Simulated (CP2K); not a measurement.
CP2K 2026.2, DFT, PBE, Gaussian and plane waves, DZVP-MOLOPT bases, GTH-PBE potentials: Ag, atoms displaced (from the phase in space group 194, mp-10597), 2 atoms. Basis and mesh were picked for this test and aren't claimed converged.

```json
{
 "cell": "2.92, 2.92, 4.70 Å; 90, 90, 120°",
 "distance_to_the_nearest_atom": "2.85 to 2.85 Å",
 "task": "scf",
 "basis": "Ag=DZVP-MOLOPT-SR-GTH-q11",
 "GLOBAL/RUN_TYPE": "ENERGY_FORCE",
 "GLOBAL/PRINT_LEVEL": "LOW",
 "QS/METHOD": "GPW",
 "QS/EPS_DEFAULT": "1e-12",
 "MGRID/CUTOFF": "400 Ry",
 "MGRID/REL_CUTOFF": "50 Ry",
 "SCF/SCF_GUESS": "ATOMIC",
 "SCF/EPS_SCF": "1e-06",
 "SCF/MAX_SCF": "150",
 "SCF/DIAGONALIZATION/ALGORITHM": "STANDARD",
 "SCF/ADDED_MOS": "6",
 "SCF/SMEAR/METHOD": "FERMI_DIRAC",
 "SCF/SMEAR/ELECTRONIC_TEMPERATURE": "[K] 1000",
 "KPOINTS/SCHEME": "MONKHORST-PACK 8 8 4",
 "KPOINTS/GAMMA_CENTERED": "T",
 "GLOBAL/PREFERRED_DIAG_LIBRARY": "ELPA (default)",
 "MGRID/NGRIDS": "4 (default)",
 "basis_functions": "50"
}
```

Settings of this run: SCF/MIXING/METHOD = KERKER_MIXING, SCF/MIXING/ALPHA = 0.15, SCF/MIXING/NBUFFER = 8, SCF/MIXING/NMIXING = 2, SCF/MIXING/BETA = 0.5, SCF/MIXING/NSKIP = 0; 2 ranks.

| step | method | convergence | change of energy (Ha) |
|---|---|---|---|
| 1 | NoMix/Diag. | 0.25057669 | -7.41E+01 |
| 2 | Kerker/Diag. | 0.13654913 | -1.68E+00 |
| 3 | Kerker/Diag. | 0.08822157 | 5.71E-01 |
| 4 | Kerker/Diag. | 0.05827134 | 3.77E-01 |
| 5 | Kerker/Diag. | 0.03910076 | 2.52E-01 |
| 6 | Kerker/Diag. | 0.02653326 | 1.70E-01 |
| 7 | Kerker/Diag. | 0.01815642 | 1.15E-01 |
| 8 | Kerker/Diag. | 0.01250725 | 7.82E-02 |
| 9 | Kerker/Diag. | 0.00866521 | 5.32E-02 |
| 10 | Kerker/Diag. | 0.00603550 | 3.62E-02 |
| 11 | Kerker/Diag. | 0.00422637 | 2.46E-02 |
| 12 | Kerker/Diag. | 0.00297632 | 1.67E-02 |
| 13 | Kerker/Diag. | 0.00210907 | 1.13E-02 |
| 14 | Kerker/Diag. | 0.00150496 | 7.65E-03 |
| … | … | … | … |
| 27 | Kerker/Diag. | 0.00004813 | -3.40E-05 |
| 28 | Kerker/Diag. | 0.00003972 | -4.04E-05 |
| 29 | Kerker/Diag. | 0.00003300 | -4.25E-05 |
| 30 | Kerker/Diag. | 0.00002758 | -4.19E-05 |
| 31 | Kerker/Diag. | 0.00002316 | -3.97E-05 |
| 32 | Kerker/Diag. | 0.00001953 | -3.67E-05 |
| 33 | Kerker/Diag. | 0.00001652 | -3.34E-05 |
| 34 | Kerker/Diag. | 0.00001402 | -2.99E-05 |
| … | … | … | … |
| 45 | Kerker/Diag. | 0.00000252 | -6.63E-06 |
| 46 | Kerker/Diag. | 0.00000216 | -5.73E-06 |
| 47 | Kerker/Diag. | 0.00000185 | -4.94E-06 |
| 48 | Kerker/Diag. | 0.00000159 | -4.26E-06 |
| 49 | Kerker/Diag. | 0.00000137 | -3.68E-06 |
| 50 | Kerker/Diag. | 0.00000117 | -3.17E-06 |
| 51 | Kerker/Diag. | 0.00000101 | -2.73E-06 |
| 52 | Kerker/Diag. | 0.00000087 | -2.35E-06 |

It converged after 52 SCF steps.

**Question.** Which change of one setting makes this cycle converge in far fewer steps?

**Answer.** Several could match; the one computed here: SCF/MIXING/METHOD = BROYDEN_MIXING (12 SCF steps), all else kept. With more settings changed, the fewest of all runs of this system: SCF/MIXING/METHOD = BROYDEN_MIXING, SCF/MIXING/ALPHA = 0.6 (9). The first change moves the result by: energy under 0.001 meV/atom, forces (largest component) 0.0018 meV/Å. Counts are of single runs.
